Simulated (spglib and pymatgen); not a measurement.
# Sm$_{2}$S$_{2}$O structure problem

```yaml
crystal:
  lattice:
    - [8.44524, 0.00000, 0.00000]
    - [0.00000, 7.07400, 0.00000]
    - [-1.09413, 0.00000, 6.91359]
  atoms:
    - { symbol: Sm, position: [0.86218, 0.94522, 0.74886] }
    - { symbol: Sm, position: [0.13782, 0.05478, 0.25114] }
    - { symbol: Sm, position: [0.13782, 0.44522, 0.75114] }
    - { symbol: Sm, position: [0.86218, 0.55478, 0.24886] }
    - { symbol: Sm, position: [0.42102, 0.86155, 0.68310] }
    - { symbol: Sm, position: [0.57898, 0.13845, 0.31690] }
    - { symbol: Sm, position: [0.57898, 0.36155, 0.81690] }
    - { symbol: Sm, position: [0.42102, 0.63845, 0.18310] }
    - { symbol: S, position: [0.92219, 0.27642, 0.97086] }
    - { symbol: S, position: [0.07781, 0.72358, 0.02914] }
    - { symbol: S, position: [0.07781, 0.77642, 0.52914] }
    - { symbol: S, position: [0.92219, 0.22358, 0.47086] }
    - { symbol: S, position: [0.32209, 0.35946, 0.43224] }
    - { symbol: S, position: [0.67791, 0.64054, 0.56776] }
    - { symbol: S, position: [0.67791, 0.85946, 0.06776] }
    - { symbol: S, position: [0.32209, 0.14054, 0.93224] }
    - { symbol: O, position: [0.38290, 0.91256, 0.35078] }
    - { symbol: O, position: [0.61710, 0.08744, 0.64922] }
    - { symbol: O, position: [0.61710, 0.41256, 0.14922] }
    - { symbol: O, position: [0.38290, 0.58744, 0.85078] }
```

Determine the space group and list the independent atoms.

Monoclinic, point group 2/m, Pearson symbol mP20; the primitive cell holds 20 atoms. Sites, in one of the equivalent choices of origin:

Space group P2₁/c (No. 14); a = 8.445 Å, b = 7.074 Å, c = 7.000 Å, α = 90.00°, β = 98.99°, γ = 90.00°

```tsv
atom	site	symmetry	x	y	z
Sm	4e	1	0.1378	0.0548	0.2511
Sm	4e	1	0.5790	0.1384	0.3169
S	4e	1	0.0778	0.7236	0.0291
S	4e	1	0.3221	0.3595	0.4322
O	4e	1	0.6171	0.4126	0.1492
```

Coordinates from mp-8993 of the Materials Project (computed, not measured). By spglib and pymatgen, symprec 0.01 Å.
